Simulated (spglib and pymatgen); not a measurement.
Nb$_{2}$GaCo$_{3}$ structure problem

This cell was written in a non-standard basis with a shifted origin.

```xyz
12
Lattice="2.4211 -4.1934 0.0000 2.4211 4.1934 0.0000 2.4211 4.1934 8.1544" Properties=species:S:1:pos:R:3 pbc="T T T"
Co     2.7577     3.3042     4.4894
Co     0.3366     0.5579     0.4122
Co     1.5044     2.5806     0.4122
Co     2.6722     0.5579     0.4122
Co     3.9255     1.2815     4.4894
Co     5.0933     3.3042     4.4894
Ga     3.9255    -0.1656     2.4508
Ga     6.3465     4.0277     6.5280
Nb     3.9255     5.4255     5.9623
Nb     3.9255     2.6300     1.8851
Nb     1.5044     1.2322     3.0165
Nb     3.9255     2.6300     7.0937
```

Question: Find the space group, the conventional cell and the occupied Wyckoff positions.

Answer: Hexagonal, point group 6/mmm, Pearson symbol hP12; the primitive cell holds 12 atoms. Sites, in one of the equivalent choices of origin:

Space group P6₃/mmc (No. 194); a = b = 4.842 Å, c = 8.154 Å, α = β = 90.00°, γ = 120.00°

```tsv
atom	site	symmetry	x	y	z
Nb	4f	3m.	0.6667	0.3333	0.0694
Ga	2a	-3m.	0.0000	0.0000	0.0000
Co	6h	mm2	0.1725	0.3451	0.2500
```

Coordinates from mp-1220716 of the Materials Project (computed, not measured). (spglib and pymatgen; tolerance 0.01 Å.)
